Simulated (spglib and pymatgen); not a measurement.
Space group Pm-3m (No. 221); a = b = c = 3.6896 Å, α = β = γ = 90.00°

```json
[
 {"atom": "Ni", "site": "3c", "symmetry": "4/mm.m", "x": "0.0000", "y": "0.5000", "z": "0.5000"},
 {"atom": "Sn", "site": "1a", "symmetry": "m-3m", "x": "0.0000", "y": "0.0000", "z": "0.0000"}
]
```

In a 2×2×2 supercell of the conventional cell, repeated periodically, the Sn atom at (0.0000, 0.0000, 0.0000) of the first cell is replaced by Sc; no atom relaxes.

Task: What space group results, and how do the sites split?

Result: Cubic, point group m-3m (order 48, from 48), Pearson symbol cP32. (No energy is implied.) Sites in one of the equivalent settings:

Space group Pm-3m (No. 221); a = b = c = 7.379 Å, α = β = γ = 90.00°

| atom | site | symmetry | x | y | z |
|---|---|---|---|---|---|
| Ni | 12i | m.m2 | 0.0000 | 0.2500 | 0.2500 |
| Ni | 12j | m.m2 | 0.2500 | 0.2500 | 0.5000 |
| Sc | 1a | m-3m | 0.0000 | 0.0000 | 0.0000 |
| Sn | 3d | 4/mm.m | 0.0000 | 0.0000 | 0.5000 |
| Sn | 3c | 4/mm.m | 0.0000 | 0.5000 | 0.5000 |
| Sn | 1b | m-3m | 0.5000 | 0.5000 | 0.5000 |

Structure: Materials Project mp-11522, relaxed with DFT. By spglib and pymatgen, symprec 0.01 Å.
